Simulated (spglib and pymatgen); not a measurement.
Given:

```yaml
crystal:
  lattice:
    - [0.00000, 4.43030, 4.43030]
    - [4.43030, 0.00000, 4.43030]
    - [4.43030, 4.43030, 0.00000]
  atoms:
    - { symbol: Rb, position: [0.75000, 0.75000, 0.75000] }
    - { symbol: Rb, position: [0.25000, 0.25000, 0.25000] }
    - { symbol: Na, position: [0.50000, 0.50000, 0.50000] }
    - { symbol: In, position: [0.00000, 0.00000, 0.00000] }
    - { symbol: F, position: [0.76171, 0.23829, 0.23829] }
    - { symbol: F, position: [0.23829, 0.76171, 0.76171] }
    - { symbol: F, position: [0.23829, 0.76171, 0.23829] }
    - { symbol: F, position: [0.76171, 0.23829, 0.76171] }
    - { symbol: F, position: [0.23829, 0.23829, 0.76171] }
    - { symbol: F, position: [0.76171, 0.76171, 0.23829] }
```

**Question.** Reduce this cell to its standard setting and name the space group.

**Answer.** Cubic, point group m-3m, Pearson symbol cF40; the primitive cell holds 10 atoms. Sites, in one of the equivalent choices of origin:

Space group Fm-3m (No. 225); a = b = c = 8.8606 Å, α = β = γ = 90.00°

```json
[
 {"atom": "Rb", "site": "8c", "symmetry": "-43m", "x": "0.2500", "y": "0.2500", "z": "0.2500"},
 {"atom": "Na", "site": "4b", "symmetry": "m-3m", "x": "0.5000", "y": "0.5000", "z": "0.5000"},
 {"atom": "In", "site": "4a", "symmetry": "m-3m", "x": "0.0000", "y": "0.0000", "z": "0.0000"},
 {"atom": "F", "site": "24e", "symmetry": "4m.m", "x": "0.0000", "y": "0.0000", "z": "0.2383"}
]
```

Structure: Materials Project mp-989578, relaxed with DFT. By spglib and pymatgen, symprec 0.01 Å.
